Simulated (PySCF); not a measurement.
Gas-phase reaction: 3 vinylsilane + 3 C₆H₅ (phenyl) → 3 SiH₃ + 4 C₆H₆

Method: PySCF energies plus ideal-gas RRHO corrections (1 bar). † marks an energy on the PBE0/def2-TZVP geometry and frequencies; other levels use their own. Open shells (unrestricted): C₆H₅ (phenyl) (multiplicity 2), SiH₃ (multiplicity 2); the rest are closed-shell singlets. B3LYP is the form with VWN-RPA correlation.

| level | ΔH°(298 K), kJ |
|---|---|
| B3LYP/def2-TZVP† | -374 |
| PBE/def2-SVP | -428 |
| PBE0/def2-SVP† | … |
| LDA/def2-TZVP† | -441 |
| ωB97X-V/def2-TZVP† | … |

Problem. Some entries are withheld; supply them.

Solution. 
- PBE0/def2-SVP†, ΔH°(298 K), kJ: -435
- ωB97X-V/def2-TZVP†, ΔH°(298 K), kJ: -368
